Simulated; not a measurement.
# Se on Rh(100): change of the work function, part 2 of 2

Aim: the work function of Rh(100) at several coverages of Se (bridge site), and the dipole that each adsorbate carries.

Plane-wave DFT, PBE-D3(BJ), built-in PAW.

So far, work function, upper face (eV): step 2 (the clean slab) 5.08; step 3 (17 atoms, coverage 0.25 ML, cell 2x2) 4.98; step 4 (18 atoms, coverage 0.5 ML, cell 2x2) 4.77; step 5 (5 atoms, coverage 1 ML, cell 1x1) 4.10.

## Step 6: Work function against coverage

This step: plane-wave DFT, PBE-D3(BJ), built-in PAW; work function against coverage.

The runs are now put side by side.

This step gave:

| Property | Result |
| --- | --- |
| work function of the clean face | 5.078 eV |
| largest change of the work function | -0.9807 eV |

The work function of the covered face by coverage:

```csv
coverage (adsorbates/nm²),work function of the covered face (eV)
0.00,5.08
3.46,4.98
6.93,4.77
13.85,4.10
```

The dipole per adsorbate comes from the change of the cell's dipole. Coverage, by row:

```csv
coverage (1/nm²),coverage (ML),work function (eV),change (eV),"dipole per adsorbate, positive end outwards (debye)",mean height of the added atoms over the highest substrate atom (Å)
3.463,0.25,4.977,-0.1011,0.065,1.868
6.925,0.5,4.773,-0.3055,0.109,1.875
13.85,1,4.097,-0.9807,0.178,2.073
```

## Step 7: The slab at 0.25 ML, atoms frozen

This step: plane-wave DFT, PBE-D3(BJ), built-in PAW.

System of this step: Se/Rh(100). The cell holds 17 atoms: 16 Rh and 1 Se. Cell: a = 5.374 Å, b = 5.374 Å, c = 26.055 Å, α = 90.0°, β = 90.0°, γ = 90.0°. Vacuum lies along c.

To see where the charge goes, the covered slab, the bare substrate and the adsorbate layer are each run at the same frozen positions and on the same grid.

File input.yaml:

```yaml
crystal:
  lattice:
    - [5.374011537, 0.0, 0.0]
    - [0.0, 5.374011537, 0.0]
    - [0.0, 0.0, 26.0547098075]
  atoms:
    - { symbol: Rh, position: [0.25, 0.25, 0.3454269906] }
    - { symbol: Rh, position: [0.0, 0.0, 0.4183504664] }
    - { symbol: Rh, position: [0.25, 0.2517146081, 0.4909492678] }
    - { symbol: Rh, position: [-0.0083815772, 0.0, 0.5634522201] }
    - { symbol: Rh, position: [0.25, 0.75, 0.3454269906] }
    - { symbol: Rh, position: [0.0, 0.5, 0.4183504664] }
    - { symbol: Rh, position: [0.25, 0.7482853919, 0.4909492678] }
    - { symbol: Rh, position: [0.0002601113, 0.5, 0.563157986] }
    - { symbol: Rh, position: [0.75, 0.25, 0.3454269906] }
    - { symbol: Rh, position: [0.5, 0.0, 0.4183504664] }
    - { symbol: Rh, position: [0.75, 0.2514706791, 0.4919480983] }
    - { symbol: Rh, position: [0.5083815772, 0.0, 0.5634522201] }
    - { symbol: Rh, position: [0.75, 0.75, 0.3454269906] }
    - { symbol: Rh, position: [0.5, 0.5, 0.4183504664] }
    - { symbol: Rh, position: [0.75, 0.7485293209, 0.4919480983] }
    - { symbol: Rh, position: [0.4997398887, 0.5, 0.563157986] }
    - { symbol: Se, position: [0.25, 0.0, 0.6351354493] }
kpoints:
  mp_grid: { grid: [6, 6, 1] }
hamiltonian:
  xc: pbe
  dispersion: d3bj
scf:
  occupations: { method: fermi_dirac, width: 0.1 }
  convergence: { dr2_threshold: 1.0e-08 }
efield:
  axis: 3
  dipole_correction: true
  ramp_position: 0.97
  ramp_width: 0.06
output:
  write_potential: true
  write_density: true
  volumetric_format: npy
```

On the command line:

```bash
dft run input.yaml --threads 4 --pin off --max-ram 12288MiB --backend cpu --events-out ev --progress --plain --runs-dir out
```

Run time: 2.6 min. Hardware: 4 threads of Arm Neoverse N1, shared host; peak memory 3.7 GiB.

This step gave:

* energy at zero smearing: -107916.0713 eV
* work function, upper face: 4.977 eV
* work function, lower face: 5.060 eV
* dipole along the normal: 0.01328 e·Å
* step between the vacuum levels: -0.08323 eV

The work function of the upper face is 4.98 eV.

## Step 8: The substrate of the 0.25 ML cell alone

System of this step: Se/Rh(100), substrate alone, atoms held. The cell holds 16 atoms: 16 Rh. Its edges and angles: a = 5.374 Å, b = 5.374 Å, c = 26.055 Å, α = 90.0°, β = 90.0°, γ = 90.0°. Vacuum lies along c.

The second part, atoms unmoved.

input.yaml, as its differences from that of step 7:

```diff
@@ -22,3 +22,2 @@
     - { symbol: Rh, position: [0.4997398887, 0.5, 0.563157986] }
-    - { symbol: Se, position: [0.25, 0.0, 0.6351354493] }
 kpoints:
```

It took 2.2 min on 4 threads; peak memory 3.5 GiB; 8.8 min of CPU time.

Numbers from this step:

| Property | Result |
| --- | --- |
| energy at zero smearing | -102444.4916 eV |
| work function, upper face | 5.064 eV |
| dipole along the normal | 3.96e-4 e·Å |

The work function of the upper face is 5.06 eV.

## Step 9: The adsorbate layer of the 0.25 ML cell alone

System of this step: Se/Rh(100), adsorbate layer alone, atoms held. The cell holds 1 atom: 1 Se. Cell: a = 5.374 Å, b = 5.374 Å, c = 26.055 Å, α = 90.0°, β = 90.0°, γ = 90.0°. Vacuum lies along c.

The third part; a free layer of atoms may carry a moment, so spin is on.

input.yaml, the sections that differ from step 8:

```yaml
crystal:
  lattice:
    - [5.374011537, 0.0, 0.0]
    - [0.0, 5.374011537, 0.0]
    - [0.0, 0.0, 26.0547098075]
  atoms:
    - { symbol: Se, position: [0.25, 0.0, 0.6351354493], spin: 1.0 }
magnetization:
  spin_polarized: true
# kpoints, hamiltonian, scf, efield, output: as in step 8
```

Wall time 21 s (4 threads); peak memory 0.89 GiB.

This step gave:

| Property | Result |
| --- | --- |
| energy at zero smearing | -5466.4961 eV |
| total moment | 2.000 μB |
| site moments | 1.965 μB |
| work function, upper face | 5.650 eV |
| dipole along the normal | -4.28e-6 e·Å |

Site moment by atom:

```csv
atom,site moment (μB)
Se1,1.97
```

The free layer carries a moment of 2.0 μB a cell.

## Step 10: Density difference at 0.25 ML

This step: plane-wave DFT, PBE-D3(BJ), built-in PAW; density difference on adsorption.

The densities of the parts are taken from that of the whole and averaged over planes; the first moment of what is left gives the step in the potential.

Numbers from this step:

```yaml
largest_charge_moved: -0.003116 e/Å²
potential_step_from_the_moved_charge: -0.07997 eV
```

The electron density difference oscillates, so the rows of the table below give means over windows of 0.5 Å about each position, cut where the curve ends. Its maxima inside the range that stand out by 2 % of the span (Å: e/Å³): 8.97: 6.4e-4, 10.28: 4.5e-4, 11.44: 4.7e-4, 12.59: 6.4e-4, 13.17: 0.00213, 14.76: 0.00561, 15.78: 0.0104, 17.37: 7.7e-4. Its minima: 9.41: -3.6e-4, 10.86: -5.1e-4, 12.16: -2.6e-4, 12.74: -1.0e-4, 13.90: -0.00354, 15.05: -0.00835, 16.65: -0.00443, 17.95: -4.1e-4.

Planar mean, whole system less its parts. Electron density difference against z; means over each step:

z (Å), electron density difference (e/Å³) and a bar from the least value:
```
      5.0     0.0000 ###########
      5.5     0.0000 ###########
      6.0     0.0000 ###########
      6.5     0.0000 ###########
      7.0     0.0000 ###########
      7.5     0.0000 ###########
      8.0    -0.0001 ###########
      8.5    -0.0001 ###########
      9.0     0.0003 ############
      9.5    -0.0003 ###########
     10.0     0.0002 ############
     10.5     0.0001 ############
     11.0    -0.0002 ###########
     11.5     0.0003 ############
     12.0    -0.0001 ###########
     12.5     0.0003 ############
     13.0     0.0010 ###############
     13.5    -0.0001 ###########
     14.0    -0.0033 ##
     14.5     0.0010 ##############
     15.0    -0.0038 
     15.5     0.0033 #####################
     16.0     0.0061 ##############################
     16.5    -0.0029 ###
     17.0    -0.0013 #######
     17.5     0.0003 ############
     18.0    -0.0004 ##########
     18.5    -0.0002 ###########
     19.0    -0.0001 ###########
     19.5     0.0000 ###########
     20.0     0.0000 ###########
     20.5     0.0000 ###########
     21.0     0.0000 ###########
```

The electrons moved below z oscillates, so the rows of the table below give means over windows of 1 Å about each position, cut where the curve ends. Its maxima inside the range that stand out by 2 % of the span (Å: e/Å²): 9.1: 6.5e-5, 10.4: 1.0e-4, 13.5: 0.00101, 14.8: -1.7e-5, 16.2: 0.00240, 17.5: 4.1e-4. Its minima: 8.7: -1.2e-4, 9.8: -9.1e-5, 11.0: -7.9e-5, 14.5: -0.00157, 15.3: -0.00312, 17.1: 1.4e-4.

Planar mean, whole system less its parts. Electrons moved below z against z; means over each step:

z (Å), electrons moved below z (e/Å²) and a bar from the least value:
```
        4    0.00000 ##################
        5    0.00000 ##################
        6    0.00000 ##################
        7    0.00001 ##################
        8   -0.00005 #################
        9   -0.00003 ##################
       10   -0.00002 ##################
       11    0.00000 ##################
       12    0.00009 ###################
       13    0.00051 ########################
       14   -0.00036 ##############
       15   -0.00151 
       16    0.00101 ##############################
       17    0.00048 ########################
       18    0.00026 #####################
       19    0.00004 ##################
       20    0.00000 ##################
       21    0.00000 ##################
       22    0.00000 ##################
       23    0.00000 ##################
       24    0.00000 ##################
       25    0.00000 ##################
```

## Step 11: Varying the input

This step: plane-wave DFT, PBE-D3(BJ), built-in PAW.

System of this step: Se/Rh(100). The cell holds 5 atoms: 4 Rh and 1 Se. Its edges and angles: a = 2.687 Å, b = 2.687 Å, c = 26.055 Å, α = 90.0°, β = 90.0°, γ = 90.0°. Vacuum lies along c.

An input spoilt on purpose, to show how the run answers: it repeats the earlier run at 1 ML with efield.ramp_width from 0.06 to 0.9, and scf.max_iter set to 80.

File input.yaml:

```yaml
crystal:
  lattice:
    - [2.6870057685, 0.0, 0.0]
    - [0.0, 2.6870057685, 0.0]
    - [0.0, 0.0, 26.0547098075]
  atoms:
    - { symbol: Rh, position: [0.5, 0.5, 0.3454269906] }
    - { symbol: Rh, position: [0.0, 0.0, 0.4183504664] }
    - { symbol: Rh, position: [0.5, 0.5, 0.4915489187] }
    - { symbol: Rh, position: [0.0, 0.0, 0.5624351524] }
    - { symbol: Se, position: [0.5, 0.0, 0.6545730094] }
kpoints:
  mp_grid: { grid: [11, 11, 1] }
hamiltonian:
  xc: pbe
  dispersion: d3bj
scf:
  occupations: { method: fermi_dirac, width: 0.1 }
  convergence: { dr2_threshold: 1.0e-08 }
  max_iter: 80
efield:
  axis: 3
  dipole_correction: true
  ramp_position: 0.97
  ramp_width: 0.9
relax:
  f_tol: 0.02
  max_steps: 60
  constraints: [{ sites: [0, 1] }]
output:
  bader: true
  write_potential: true
  write_density: true
  volumetric_format: npy
```

Run time: 0.3 s. Hardware: 4 threads; peak memory 0.35 GiB.

The run ended with an error.

The program's message: “Error: efield: ion 0 (Rh) at fractional coordinate 0.3454 along the field axis lies inside the sawtooth ramp with 2 of the planes that the density is read on at each end, [0.9589, 0.8811] — the ramp m …”

The fault put into the input: a ramp so wide that it reaches the atoms.

## Step 12: The same run with other settings

System of this step: Rh(100). The cell holds 4 atoms: 4 Rh. Cell: a = 2.687 Å, b = 2.687 Å, c = 23.700 Å, α = 90.0°, β = 90.0°, γ = 90.0°. Vacuum lies along c.

An input spoilt on purpose, to show how the run answers: it repeats the earlier run at 0 ML with efield.axis from 3 to 0, and scf.max_iter set to 100.

File input.yaml:

```yaml
crystal:
  lattice:
    - [2.6870057685, 0.0, 0.0]
    - [0.0, 2.6870057685, 0.0]
    - [0.0, 0.0, 23.7]
  atoms:
    - { symbol: Rh, position: [0.5, 0.5, 0.3797468354] }
    - { symbol: Rh, position: [0.0, 0.0, 0.4599156118] }
    - { symbol: Rh, position: [0.5, 0.5, 0.5400843882] }
    - { symbol: Rh, position: [0.0, 0.0, 0.6202531646] }
kpoints:
  mp_grid: { grid: [11, 11, 1] }
hamiltonian:
  xc: pbe
  dispersion: d3bj
scf:
  occupations: { method: fermi_dirac, width: 0.1 }
  convergence: { dr2_threshold: 1.0e-08 }
  max_iter: 100
efield:
  axis: 0
  dipole_correction: true
  ramp_position: 0.97
  ramp_width: 0.06
relax:
  f_tol: 0.02
  max_steps: 60
  constraints: [{ sites: [0, 1] }]
output:
  write_potential: true
  write_density: true
  volumetric_format: npy
```

Run time: 0.03 s. Hardware: 4 threads; peak memory 0.031 GiB.

The run ended with an error.

The program's message: “Error: invalid value for `efield.axis`: must be in [1, 3]; got 0”

The fault put into the input: an axis of 0, outside the range 1 to 3.

## Step 13: Results

| Quantity | Value |
| --- | --- |
| work function of the clean face | 5.08 eV |
| work function at 0.25 ML | 4.98 eV |
| work function at 0.5 ML | 4.77 eV |
| work function at 1 ML | 4.10 eV |
| dipole per adsorbate at 0.25 ML, positive end outwards | 0.07 D |
| step of the potential from the moved charge at 0.25 ML, upper less lower side, atoms held | -0.0800 eV |

In words: At the lowest coverage Se changes the work function of Rh(100) by under 0.15 eV, within the error of so thin a slab; the largest change, -0.98 eV, comes at higher coverage. At the highest coverage the adsorbates are pressed to about 2.7 Å, closer than unbonded atoms of this kind usually come, so a real layer may not reach it. The slab has 4 layers, at the tabulated experimental lattice constant, one starting site was run, and quantum-size effects of a slab this thin can reach one or two tenths of an eV.

[Logs are printed without paths, hosts, clocks, repeated set-up lines and the standing remarks that a program may print on its own settings, such as how far it seeks lower states.]

[Hosts, paths, dates, database ids (printed as entryN), source tags and the programs' standing remarks are cut or masked in the printed files.]

[Maps of the electrostatic potential energy from the program leave out the sawtooth potential of an applied field or a dipole correction, so their vacuum need not be flat; planar profiles and work functions include it.]
